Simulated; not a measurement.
def2 core potentials replace the inner electrons of In.

Species: InSi58H60 (central Si replaced) (charge 0, multiplicity 2).

Question: Give a relaxed geometry from PBE-D3(BJ)/def2-SVP.

Answer: the end point of this relaxation.
Z-matrix (Å, degrees):
```
In
Si 1 2.5267
Si 2 2.3421 1 108.47
Si 2 2.3445 3 113.27 1 -117.28
Si 2 2.3466 3 112.74 4 -126.85
Si 5 2.3622 2 106.94 3 63.44
H 6 1.5126 5 112.22 2 -178.96
Si 4 2.3625 2 106.88 3 -63.17
H 8 1.5125 4 112.40 2 178.80
Si 3 2.3632 2 106.35 4 63.17
H 10 1.5125 3 112.61 2 -179.71
Si 4 2.3644 2 107.11 3 57.28
H 12 1.5129 4 109.17 2 179.90
Si 12 2.3518 13 109.81 4 -120.86
H 14 1.5031 12 110.50 13 -53.64
H 14 1.5038 15 107.25 12 -119.84
H 15 2.0165 14 151.20 16 176.66
Si 17 1.5024 15 118.07 14 3.79
H 18 1.5115 17 107.34 15 177.36
H 16 2.0297 14 155.27 15 176.09
Si 20 1.5040 16 116.20 14 3.84
H 21 1.5122 20 107.01 16 178.44
Si 14 2.3518 15 111.06 17 57.33
H 23 1.5128 14 109.76 15 57.94
Si 18 2.3650 17 113.77 15 -65.92
H 25 1.5122 18 109.78 17 -46.55
Si 5 2.3655 2 107.46 3 -57.11
H 27 1.5132 5 108.89 2 -179.73
Si 27 2.3516 28 109.88 5 120.55
H 29 1.5032 27 110.57 28 54.07
H 29 1.5038 30 107.24 27 120.03
H 30 2.0173 29 151.31 31 -178.30
Si 32 1.5026 30 118.21 29 -1.68
H 33 1.5116 32 107.33 30 -178.05
H 31 2.0311 29 155.35 30 -177.11
Si 35 1.5039 31 116.04 29 -2.60
H 36 1.5122 35 106.99 31 -178.90
Si 29 2.3519 30 110.95 32 -58.94
H 38 1.5130 29 109.72 30 -58.49
Si 33 2.3655 32 113.72 30 65.26
H 40 1.5121 33 109.72 32 46.93
Si 40 2.3663 41 110.98 33 125.13
Si 42 2.3362 40 106.17 41 177.61
Si 43 2.3371 42 116.15 40 -60.86
Si 43 2.3615 42 111.06 40 67.21
Si 44 2.3632 43 107.52 42 -57.86
H 46 1.5124 44 109.10 43 175.70
Si 46 2.3567 47 109.45 44 119.50
H 48 1.5038 46 109.92 47 58.01
H 48 1.5040 49 106.90 46 118.58
H 50 2.0241 48 153.19 49 178.63
Si 51 1.5033 50 116.88 48 1.56
H 52 1.5119 51 107.15 50 179.38
H 49 2.0246 48 151.32 50 178.65
Si 54 1.5029 49 118.04 48 1.62
H 55 1.5117 54 107.22 49 179.29
Si 48 2.3566 49 109.72 54 -62.64
H 57 1.5120 48 109.46 49 -57.29
Si 57 2.3629 58 108.53 48 -119.47
Si 59 2.3355 57 108.38 58 174.80
Si 60 2.3351 59 116.18 57 -56.12
Si 60 2.3550 61 111.88 46 -174.13
Si 62 2.3666 60 113.10 61 51.55
H 63 1.5129 62 106.21 60 -173.00
Si 63 2.3521 64 109.79 62 -118.35
H 65 1.5033 63 110.52 64 53.50
H 65 1.5039 66 107.22 63 119.74
H 66 2.0172 65 150.80 67 -178.38
Si 68 1.5024 66 118.47 65 -1.60
H 69 1.5115 68 107.34 66 -178.20
H 67 2.0296 65 155.53 66 -177.63
Si 71 1.5040 67 115.91 65 -1.93
H 72 1.5123 71 106.99 67 -179.08
Si 65 2.3521 66 111.00 68 -59.14
H 74 1.5129 65 109.71 66 -57.86
Si 63 2.3647 64 109.27 62 121.00
Si 76 2.3434 63 106.95 64 -179.80
Si 77 2.3420 76 113.44 63 -57.63
Si 77 2.3474 78 112.56 74 -175.36
Si 76 2.3619 77 106.98 78 62.82
H 80 1.5124 76 112.39 77 -178.56
Si 79 2.3627 77 106.94 78 -63.67
H 82 1.5125 79 112.13 77 179.15
Si 78 2.3633 77 106.36 76 -63.01
H 84 1.5125 78 112.56 77 179.65
Si 79 2.3646 77 107.66 78 56.86
H 86 1.5131 79 108.81 77 179.92
Si 86 2.3511 87 109.90 45 118.08
H 88 1.5032 86 110.45 87 -54.40
H 88 1.5036 89 107.26 86 -120.14
H 89 2.0174 88 151.77 90 176.51
Si 91 1.5026 89 117.89 88 3.97
H 92 1.5116 91 107.32 89 177.20
H 90 2.0299 88 154.99 89 175.59
Si 94 1.5038 90 116.25 88 4.42
H 95 1.5121 94 107.04 90 178.30
Si 88 2.3518 89 110.92 91 57.09
H 97 1.5130 88 109.71 89 58.70
Si 69 2.3652 68 113.76 66 65.11
H 99 1.5123 69 109.74 68 46.76
Si 92 2.3655 91 113.68 89 -66.08
H 101 1.5121 92 109.71 91 -46.86
Si 33 2.3672 32 113.94 30 -61.53
H 103 1.5131 33 109.37 32 -45.57
Si 69 2.3672 68 113.98 66 -61.67
H 105 1.5130 69 109.37 68 -45.57
Si 80 2.3684 81 109.13 72 -108.41
H 107 1.5037 80 113.31 81 -48.51
H 107 1.5120 108 107.19 80 -116.37
H 108 2.0401 107 117.52 109 179.37
Si 110 1.5040 108 153.28 107 1.38
H 111 1.5040 110 107.40 108 178.84
H 112 2.0397 111 153.60 110 178.56
Si 113 1.5038 112 117.36 111 1.59
H 114 1.5121 113 107.18 112 179.46
Si 111 2.3521 110 110.24 108 -60.87
H 116 1.5132 111 109.65 110 -58.74
Si 111 2.3524 110 110.38 108 58.77
H 118 1.5132 111 109.61 110 59.43
```
